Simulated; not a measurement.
**SiPb2 (model cell, started as cuprite): a soft mode frozen in**

Aim: this structure of SiPb2 (model cell, started as cuprite) is to be tested for unstable modes, and one is followed downhill.

Program: an electronic-structure code. Level of theory: DFT PBE, scalar-relativistic, plane waves, PAW. Results are calculated unless marked as measured.

The structure was built from a prototype and need not be the compound's stable phase.

## Step 1: The structure

Symmetry: Pn-3m, No. 224, cubic system. The conventional cell has a = 6.148 Å, b = 6.148 Å, c = 6.148 Å, α = 90.00°, β = 90.00°, γ = 90.00°. Nearest to Si lie 4 Pb at 2.66 Å. Pb has 2 Si at 2.66 Å nearest. Farther neighbours are not listed.

## Step 2: Phonons on a q mesh

The cell comes from relaxations at this level that are not shown. Stability and thermal properties need the whole zone. Linear response on a 2×2×2 q mesh gives force constants as far as a supercell of that size would.

input.yaml

```yaml
crystal:
  lattice:
    - [6.1481006399, 0.0, 0.0]
    - [0.0, 6.1481006399, 0.0]
    - [0.0, 0.0, 6.1481006399]
  atoms:
    - { symbol: Si, position: [0.0, 0.0, 0.0] }
    - { symbol: Si, position: [0.5, 0.5, 0.5] }
    - { symbol: Pb, position: [0.25, 0.25, 0.25] }
    - { symbol: Pb, position: [0.75, 0.75, 0.25] }
    - { symbol: Pb, position: [0.75, 0.25, 0.75] }
    - { symbol: Pb, position: [0.25, 0.75, 0.75] }
kpoints:
  mp_grid: { grid: [6, 6, 6] }
hamiltonian:
  xc: pbe
scf:
  occupations: { method: methfessel_paxton, width: 0.2 }
output:
  eigenvalues: true
phonons:
  method: dfpt
  qmesh: [2, 2, 2]
  temperatures: { t_max: 1000, t_step: 50 }
  qpath:
    path:
      - [[0.0, 0.0, 0.0], [0.0, 0.5, 0.0], [0.5, 0.5, 0.0], [0.0, 0.0, 0.0], [0.5, 0.5, 0.5], [0.0, 0.5, 0.0]]
      - [[0.5, 0.5, 0.5], [0.5, 0.5, 0.0]]
    npoints: 10
```

Run with:

```console
dft run input.yaml --threads 8 --pin off --max-ram 14336MiB --backend cpu --events-out ev --progress --plain --runs-dir out
```

Numbers of over 12 decimals in the logs are rounded to 6 here.

What it wrote:

```text
Warning: phonons: the dynamical matrix that this run interpolates holds no multipole term above the dipole-dipole one, and a site of this crystal is no centre of inversion, so its interpolated transverse optical and acoustic branches and sound speeds can stay off near Gamma, and the density of states and the thermodynamics with them. What a run solves at a wave vector of phonons.qpoints, Gamma apart, where the deck admits one, is free of this, and under fd what a larger phonons.supercell samples
Engine: dft, aarch64-unknown-linux-gnu
Pseudopotentials: kind: paw
Pseudopotential: Si, paw, valence charge 4, recommended cutoff 420 eV (normal), Si.paw
Pseudopotential: Pb, paw, valence charge 14, recommended cutoff 420 eV (normal), Pb.paw
Functional definition: PBE
  parameter kappa = 0.804
  parameter beta = 0.066725
  exchange = pbe_x(kappa = kappa, mu = beta*pi^2/3)
  correlation = pbe_c(beta = beta)
Crystal: 6 atoms, lattice volume = 232.393 Å³
Basis set: ecut = 420 eV, 4553 PW (Γ), exchange–correlation on 96×96×96 points (8 copies of the dense FFT grid, shifted against one another)
Bands: 39, of which v1, the nominal top of the filled ones, is band 32 counted from 1 (31 counted from 0)
Symmetry: 48 space group operations
k-points: 20 of 216
Non-local potential: Si, projectors of the file, l = 0: 2, l = 1: 2, l = 2: 2
Non-local potential: Pb, projectors of the file, l = 0: 2, l = 1: 2, l = 2: 2, l = 3: 2
PAW form: soft (Blöchl's): semilocal exchange-correlation on the pseudo side does not see the compensation charge
PAW one-centre angular grid: Si, 110 points (default); XC on 64 Gauss nodes
PAW one-centre angular grid: Pb, 590 points (default); XC on 64 Gauss nodes
Initial density: superposition of atomic densities (neutral atoms: chi_scale 0, normalization atom), corrected by the library's trained network
Initial wavefunctions: pseudopotential atomic-orbital guess
Functional: x = pbe(κ = 0.804, μ = 0.219515), c = pbe(β = 0.066725)
SCF iter   1: F=—  HF=-48892.348567 eV  |F-HF|=—  |Δ(HF+E_count)|=         —  Δρ=2.13e-3  dr2=2.37e-2  ethr=1.77e-3  ⟨swp⟩=11.0  Hψ=3740  notcnv=0
preconditioner: auto → Kerker (q_TF=auto, 2.201 Å⁻¹)  [metal: Δε(μ)=0.038 eV  Ē_g=14.021 eV  σ=0.200 eV  W_gap=0.16  n_scr=32 (ndim 8)  ℏωp=19.5 eV  f_vac=0.002  D(μ)=4.21/eV (n_scr^D=26)]
SCF iter   2: F=—  HF=-48892.350699 eV  |F-HF|=—  |Δ(HF+E_count)|=   2.13e-3  S|Δr|=    0.00e0  Δρ=1.27e-3  dr2=6.82e-3  ethr=3.70e-5  ⟨swp⟩=2.6  Hψ=1417  notcnv=0  defer=2
SCF iter   3: F=—  HF=-48892.351373 eV  |F-HF|=—  |Δ(HF+E_count)|=   6.75e-4  S|Δr|=    0.00e0  Δρ=3.22e-4  dr2=5.32e-4  ethr=1.07e-5  ⟨swp⟩=2.0  Hψ=926  notcnv=0  defer=2
SCF iter   4: F=—  HF=-48892.351551 eV  |F-HF|=—  |Δ(HF+E_count)|=   1.78e-4  S|Δr|=    0.00e0  Δρ=9.18e-5  dr2=3.28e-5  ethr=8.31e-7  ⟨swp⟩=2.0  Hψ=1003  notcnv=0  defer=2
SCF iter   5: F=—  HF=-48892.351573 eV  |F-HF|=—  |Δ(HF+E_count)|=   2.13e-5  S|Δr|=    0.00e0  Δρ=2.46e-5  dr2=2.23e-6  ethr=5.12e-8  ⟨swp⟩=2.0  Hψ=1033  notcnv=0  defer=2
SCF iter   6: F=—  HF=-48892.351535 eV  |F-HF|=—  |Δ(HF+E_count)|=   3.72e-5  S|Δr|=    0.00e0  Δρ=7.94e-6  dr2=1.92e-7  ethr=3.49e-9  ⟨swp⟩=2.8  Hψ=1407  notcnv=0  defer=2
SCF iter   7: F=—  HF=-48892.351536 eV  |F-HF|=—  |Δ(HF+E_count)|=   1.32e-7  S|Δr|=    0.00e0  Δρ=2.13e-6  dr2=1.13e-8  ethr=3.01e-10  ⟨swp⟩=2.0  Hψ=1427  notcnv=0  defer=2
SCF iter   8: F=—  HF=-48892.351536 eV  |F-HF|=—  |Δ(HF+E_count)|=   1.30e-8  S|Δr|=    0.00e0  Δρ=6.27e-7  dr2=1.99e-9  ethr=1.76e-11  ⟨swp⟩=2.0  Hψ=1013  notcnv=0  defer=2
SCF iter   9: F=—  HF=-48892.351536 eV  |F-HF|=—  |Δ(HF+E_count)|=   1.05e-9  S|Δr|=    0.00e0  Δρ=2.64e-7  dr2=2.31e-10  ethr=3.11e-12  ⟨swp⟩=3.0  Hψ=1476  notcnv=0  defer=2
SCF iter  10: F=—  HF=-48892.351536 eV  |F-HF|=—  |Δ(HF+E_count)|=  1.31e-10  S|Δr|=    0.00e0  Δρ=7.77e-8  dr2=2.07e-11  ethr=1.00e-12  ⟨swp⟩=2.0  Hψ=858  notcnv=0  defer=2
SCF iter  11: F=-48892.351536 eV  HF=-48892.351536 eV  |F-HF|=3.64e-11  |Δ(HF+E_count)|=  2.91e-11  S|Δr|=    0.00e0  Δρ=1.43e-8  dr2=7.08e-13  ethr=1.00e-12  ⟨swp⟩=11.8  Hψ=4312  notcnv=0
SCF 1 converged in 11 iterations: F = -48892.351536 eV  dr2 = 7.08e-13
  greatest PAW one-centre occupation: 0.979 electrons in one spin orbital (limit 2), on the Pb atom at site 4 (counted from 0), in its partial waves of l = 2
Initial density: read from a saved state, or passed on in memory by an earlier SCF of this step, an earlier step, the calling program or the single point that the run made first
iter 1 solved again at ethr=4.57e-7 eV; its pass at ethr=3.10e-3 eV (dr2=2.93e-4 eV) is discarded
SCF iter   1: F=—  HF=-48892.351574 eV  |F-HF|=—  |Δ(HF+E_count)|=         —  Δρ=6.98e-7  dr2=2.66e-9  ethr=4.57e-7  ⟨swp⟩=4.4  Hψ=6237  notcnv=0
eigensolver tolerance schedule: the retry pair's looser diagonalisation over-reported the residual by 109897.95 of it (diagonalisation noise at an unbounded share of the residual, at the tolerance the schedule requests for it); recorded, not acted on — ethr = c·dr2/N_el stays at c = 1.0e-1
preconditioner: auto → Kerker (q_TF=auto, 2.201 Å⁻¹)  [metal: Δε(μ)=0.051 eV  Ē_g=14.000 eV  σ=0.200 eV  W_gap=0.22  n_scr=32 (ndim 8)  ℏωp=19.5 eV  f_vac=0.000  D(μ)=4.16/eV (n_scr^D=26)]
SCF iter   2: F=—  HF=-48892.351536 eV  |F-HF|=—  |Δ(HF+E_count)|=   3.89e-5  S|Δr|=    0.00e0  Δρ=3.48e-7  dr2=6.04e-10  ethr=4.16e-12  ⟨swp⟩=4.3  Hψ=2484  notcnv=0
SCF iter   3: F=—  HF=-48892.351536 eV  |F-HF|=—  |Δ(HF+E_count)|=  8.73e-11  S|Δr|=    0.00e0  Δρ=2.30e-7  dr2=2.74e-10  ethr=1.00e-12  ⟨swp⟩=1.1  Hψ=782  notcnv=0
SCF iter   4: F=—  HF=-48892.351536 eV  |F-HF|=—  |Δ(HF+E_count)|=  5.82e-11  S|Δr|=    0.00e0  Δρ=1.32e-7  dr2=8.79e-11  ethr=1.00e-12  ⟨swp⟩=1.1  Hψ=781  notcnv=0
SCF iter   5: F=—  HF=-48892.351536 eV  |F-HF|=—  |Δ(HF+E_count)|=  7.28e-12  S|Δr|=    0.00e0  Δρ=9.73e-8  dr2=5.25e-11  ethr=1.00e-12  ⟨swp⟩=1.1  Hψ=783  notcnv=0
SCF iter   6: F=—  HF=-48892.351536 eV  |F-HF|=—  |Δ(HF+E_count)|=  1.46e-11  S|Δr|=    0.00e0  Δρ=8.84e-8  dr2=4.24e-11  ethr=1.00e-12  ⟨swp⟩=1.1  Hψ=782  notcnv=0
SCF iter   7: F=-48892.351536 eV  HF=-48892.351536 eV  |F-HF|=2.18e-11  |Δ(HF+E_count)|=    0.00e0  S|Δr|=    0.00e0  Δρ=3.25e-8  dr2=6.37e-12  ethr=1.00e-12  ⟨swp⟩=4.5  Hψ=2415  notcnv=0
SCF 2 converged in 7 iterations: F = -48892.351536 eV  dr2 = 6.37e-12
  greatest PAW one-centre occupation: 0.979 electrons in one spin orbital (limit 2), on the Pb atom at site 2 (counted from 0), in its partial waves of l = 2
phonons: the bands overlap, so this run is a metal and interpolates without the dipole-dipole term. If the crystal is really an insulator or semiconductor, its LO-TO splitting is missing
NSCF: frozen V_eff on 20 k-points
NSCF: frozen V_eff on 68 k-points
DFPT response loops at q = (0, 0, 0) (fractional): preconditioner auto → Kerker (q_TF=auto, 2.201 Å⁻¹) (partly filled bands, converged f_vac=0.000); β = 1.00, the filter's whole step (`scf.mixing.beta` (0.50) is not read by the response loops under this deck's `scf.mixing.preconditioner`; to damp them name `kerker` or `kerker_dos`, under which they read `scf.mixing.beta`, and type it under 1.00, their step now; both keys bind the ground state too); Broyden in place of MSR1
NSCF: frozen V_eff on 224 k-points
DFPT response loops at q = (0, 0, -0.5) (fractional): mixed as the last ones told, above
NSCF: frozen V_eff on 224 k-points
DFPT response loops at q = (0, -0.5, -0.5) (fractional): mixed as the last ones told, above
NSCF: frozen V_eff on 136 k-points
DFPT response loops at q = (-0.5, -0.5, -0.5) (fractional): mixed as the last ones told, above
SCF converged after 11 iterations
Stability not checked: this state was not tested for a lower state beside it, because cold or Methfessel-Paxton smearing, or corrected tetrahedra, fill the levels in a way that the test cannot read (fill_not_monotonic; see scf.lower_state_search)
Free energy (F): -48892.351536 eV
Harris-Foulkes:  -48892.351536 eV  (|F-HF|=3.64e-11)
Internal energy: -48892.352779 eV  (E = F + TS)
E sigma→0 (E₀):  -48892.351846 eV
Entropy (-TS):   0.001243 eV (0.207 meV/atom)
Fermi energy:    5.563664 eV
--- Per-component energies (eV) ---
  E_band       = -438.980096
  E_kinetic    = 1228.094507
  E_local      = -5602.453281  (includes V_loc(G=0)·N_el)
  E_nonlocal   = 1451.173243
  E_hartree    = 2222.606267
  E_xc         = -986.484078
  E_vxc        = -613.912188  (∫ρ·V_xc dr)
  E_paw        = -42649.121291  (= ΣΔE_a)
  E_vpaw       = -1347.095082  (= ΣTr[D̂ρ^β])
  E_aug_tail   = 0.000196  (compensation charges beyond the density's cutoff)
  E_ewald      = -4556.168342
  E_smearing   = 0.001243  (= −TS)
  E_closure    = -0.000000  (closes the sum)
  Σ components = -48892.351536   (vs F -48892.351536, Δ=0.00e0)
--- Band table (eV; the first three rows and the last of 20) ---
  k-point 0: bands = [... 28 lower, 2.9003, 3.8764, 3.8764, 6.7462, 6.7462, 6.7462, 6.7621, 6.7621, ... 3 higher]
  k-point 1: bands = [... 28 lower, 3.7456, 3.9922, 4.0474, 6.1619, 6.1619, 6.3512, 6.7946, 7.2252, ... 3 higher]
  k-point 2: bands = [... 28 lower, 4.3345, 4.5046, 4.7091, 5.5989, 5.8984, 5.8984, 6.6152, 6.7139, ... 3 higher]
  k-point 19: bands = [... 28 lower, 2.8918, 5.4460, 5.4460, 5.4460, 7.3157, 7.3157, 7.3157, 7.4999, ... 3 higher]
--- Phonons (Γ-DFPT): 2 representative perturbations + reference (Σ response iterations 7) ---
  ASR residual: 1.076e-5 → 0.000e0 eV/Å²; symmetrization residual: 2.628e-6 eV/Å²
  ASR residual per site (eV/Å²): 8.23e-6 8.23e-6 1.08e-5 1.08e-5 1.08e-5 1.08e-5
  Γ frequencies (cm⁻¹): -57.62 -57.62 -57.62 -47.14 -47.14 -47.14 -44.83 -44.83 0.00 0.00 0.00 110.34 195.26 195.26 195.26 247.62 247.62 247.62
--- Phonons (arbitrary-q DFPT): 4 irreducible q on the 2×2×2 mesh ---
  q = [0.0000, 0.0000, 0.0000] (star 1, of the zone-centre solve; hermiticity 1.20e-6, symmetrization 7.06e-12): -57.62 -57.62 -57.62 -47.14 -47.14 -47.14 -44.83 -44.83 -0.00 0.00 0.00 110.34 195.26 195.26 195.26 247.62 247.62 247.62
  q = [0.0000, 0.0000, -0.5000] (star 3, 4 solved perturbations in 284 linear systems a pass and spin channel, the states on 112 of 216 k-point pairs; hermiticity 2.35e-6, symmetrization 2.29e-12): -56.76 -56.76 -51.26 -51.26 -48.31 -48.31 -38.02 -38.02 -26.06 -26.06 66.03 66.03 173.37 173.37 233.23 233.23 260.55 260.55
  q = [0.0000, -0.5000, -0.5000] (star 3, 4 solved perturbations in 284 linear systems a pass and spin channel, the states on 112 of 216 k-point pairs; hermiticity 1.41e-6, symmetrization 1.37e-12): -56.69 -56.69 -51.46 -51.46 -40.54 -40.54 -40.11 -40.11 -25.94 -25.94 67.50 67.50 173.52 173.52 224.79 224.79 257.16 257.16
  q = [-0.5000, -0.5000, -0.5000] (star 1, 2 solved perturbations in 108 linear systems a pass and spin channel, the states on 68 of 216 k-point pairs; hermiticity 1.42e-6, symmetrization 2.16e-12): -67.89 -67.89 -67.89 -38.77 -38.77 -38.77 -36.25 -36.25 -22.26 -22.26 -22.26 111.81 210.17 210.17 210.17 247.21 247.21 247.21
  sum rule: each row above includes the acoustic sum rule's correction from the zone centre's row sums; it moved no ω² by more than (0.28 cm⁻¹)²
  mesh force constants: q→R imaginary residual 3.04e-17; ASR residual 1.076e-5 → 0.000e0 eV/Å²; symmetrization residual 4.885e-15 eV/Å²
  interpolated dispersion: 62 rows × 18 modes
  density of states and harmonic sums: on the 10×10×10 q-mesh, interpolated from the force constants of a 2×2×2 supercell (no non-analytic term)
  largest difference from the sums on the solved wave vectors: F 7.66e-2 eV, S 9.57e-5 and C_V 2.04e-5 eV/K
  zero-point energy: 0.090365 eV/cell   skipped modes (ω ≤ 0): 565, of them read as no rigid motion or as one in doubt: 562 (1.002e1 modes/cell left out, lowest -67.89 cm⁻¹)   left out of the sums: 5.57e-1 of the cell's modes: C_V's classical limit lies that fraction below 3 k_B per atom; for a crystal, a wire or a layer, F and S can be off by more, and a phonons.interpolated_qmesh denser along its periods is the remedy for the sampling
```

Wall time 4.6 min (8 threads of Arm Neoverse N1, shared host); peak memory 3.1 GiB; 35 min of CPU time.

This step gave:

```yaml
volume_per_atom: 38.73 Å³
gap_on_the_k_mesh: 0 eV
sum_rule_residual_before_enforcement: 1.08e-5 eV/Å²
lowest_frequency_on_the_path: -67.89 cm⁻¹
point_group: m-3m
highest_frequency_on_the_path_or_at_a_solved_wavevector: 262.3 cm⁻¹
highest_optical_mode_at_the_zone_centre_no_lo_to_term: 247.6 cm⁻¹
lowest_optical_zone_centre_mode: -57.62 cm⁻¹
lowest_mode_on_the_q_mesh_acoustic_modes_at_gamma_apart: -67.89 cm⁻¹
```

Frequencies (cm⁻¹) solved at each irreducible wavevector; negative means imaginary. Frequencies by wavevector, by row:

```
q in reciprocal lattice units  star  mode 1  mode 2  mode 3  mode 4  mode 16  mode 17  mode 18
                        0 0 0     1   -57.6   -57.6   -57.6   -47.1    247.6    247.6    247.6
                     0 0 -0.5     3   -56.8   -56.8   -51.3   -51.3    233.2    260.6    260.6
                  0 -0.5 -0.5     3   -56.7   -56.7   -51.5   -51.5    224.8    257.2    257.2
               -0.5 -0.5 -0.5     1   -67.9   -67.9   -67.9   -38.8    247.2    247.2    247.2
```

Interpolated from a 2×2×2 q mesh. Phonon branches along the path, in cm⁻¹:

```
    point  branch 1  branch 2  branch 3  branch 4  branch 15  branch 16  branch 17  branch 18
        Γ       -58       -58       -58       -47        195        248        248        248
  halfway       -54       -54       -52       -51        211        245        255        255
        X       -57       -57       -51       -51        233        233        260        260
  halfway       -57       -57       -51       -51        226        226        260        260
        M       -57       -57       -52       -52        225        225        257        257
  halfway       -55       -54       -54       -50        205        244        254        260
        Γ       -58       -58       -58       -47        195        248        248        248
  halfway       -60       -60       -48       -48        194        252        254        254
        R       -68       -68       -68       -39        210        247        247        247
  halfway       -65       -60       -49       -49        208        242        253        260
        X       -57       -57       -51       -51        233        233        260        260
jump to R       -68       -68       -68       -39        210        247        247        247
  halfway       -65       -65       -58       -44        213        240        254        254
        M       -57       -57       -52       -52        225        225        257        257
```

Symmetry leaves 4 wavevectors to solve. The lowest mode among them, the acoustic zeros apart, lies at q = (-0.5, -0.5, -0.5) and is imaginary, 67.9i cm⁻¹, so the energy falls along it.

## Step 3: The mode frozen in, largest atomic shift 0 Å

The mode followed lies at q = (-0.5, -0.5, -0.5) with frequency 67.9i cm⁻¹ and is 3-fold degenerate, the softest among the wavevectors solved. At small amplitude the distorted cell has space group no. 72 by a symmetry search on the positions. The undistorted cell that holds it gives the zero of energy on the same k mesh.

System of this step: SiPb2 (model cell, started as cuprite). The structure is cubic, space group Pn-3m (No. 224). The conventional cell has a = 6.148 Å, b = 6.148 Å, c = 6.148 Å, α = 90.00°, β = 90.00°, γ = 90.00°. Si has 4 Pb at 2.66 Å nearest. Pb has 2 Si at 2.66 Å nearest. Farther neighbours are not listed.

input.yaml

```yaml
crystal:
  lattice:
    - [6.1481006399, 6.1481006399, 0.0]
    - [6.1481006399, 0.0, 6.1481006399]
    - [6.1481006399, 0.0, -6.1481006399]
  atoms:
    - { symbol: Si, position: [0.0, 1.0, 1.0] }
    - { symbol: Si, position: [0.0, 0.5, 0.5] }
    - { symbol: Si, position: [0.5, 0.25, 0.75] }
    - { symbol: Si, position: [0.5, 0.75, 0.25] }
    - { symbol: Pb, position: [0.25, 0.125, 0.875] }
    - { symbol: Pb, position: [0.25, 0.625, 0.375] }
    - { symbol: Pb, position: [0.75, 0.125, 0.875] }
    - { symbol: Pb, position: [0.75, 0.625, 0.375] }
    - { symbol: Pb, position: [0.25, 0.625, 0.875] }
    - { symbol: Pb, position: [0.25, 0.125, 0.375] }
    - { symbol: Pb, position: [0.75, 0.125, 0.375] }
    - { symbol: Pb, position: [0.75, 0.625, 0.875] }
kpoints:
  mp_grid: { grid: [6, 6, 6] }
hamiltonian:
  xc: pbe
scf:
  occupations: { method: methfessel_paxton, width: 0.2 }
output:
  forces: true
  stress: true
  eigenvalues: true
```

What it wrote:

```text
[...]
Crystal: 12 atoms, lattice volume = 464.786 Å³
Basis set: ecut = 420 eV, 9185 PW (Γ), exchange–correlation on 120×120×120 points (8 copies of the dense FFT grid, shifted against one another)
Bands: 77, of which v1, the nominal top of the filled ones, is band 64 counted from 1 (63 counted from 0)
Symmetry: 96 space group operations
[...]
k-points: 16 of 216
[...]
k-point 0: bands = [... 60 lower, 5.4482, 5.4482, 5.4482, 6.7451, 6.7451, 6.7451, 6.7672, 6.7672, ... 9 higher]
  k-point 1: bands = [... 60 lower, 5.3471, 5.3471, 5.5360, 6.1623, 6.1623, 6.5377, 6.8164, 7.0060, ... 9 higher]
  k-point 2: bands = [... 60 lower, 5.0633, 5.0633, 5.4259, 5.5174, 5.8245, 5.8245, 6.5176, 6.5176, ... 9 higher]
  k-point 15: bands = [... 60 lower, 4.6779, 4.6779, 5.0617, 5.0617, 5.4589, 5.4589, 6.0830, 6.0830, ... 9 higher]
[key lines of the parts left out:]
SCF converged after 7 iterations
Free energy (F): -97784.732152 eV
Fermi energy:    5.590099 eV
P = ⅓ Tr σ = 0.0387 GPa (0.387 kbar)
```

Elapsed: 6.8 s, on 8 threads; peak memory 1.9 GiB.

This step gave:

| Property | Result |
| --- | --- |
| pressure | 0.03867 GPa |
| energy from the undistorted cell | 0 meV/atom |

The run ends at a pressure of 0.04 GPa.

[end of part 1 of 2]

[Logs are printed without paths, hosts, clocks, repeated set-up lines and the standing remarks that a program may print on its own settings, such as how far it seeks lower states.]

[Hosts, paths, dates, database ids (printed as entryN), source tags and the programs' standing remarks are cut or masked in the printed files.]
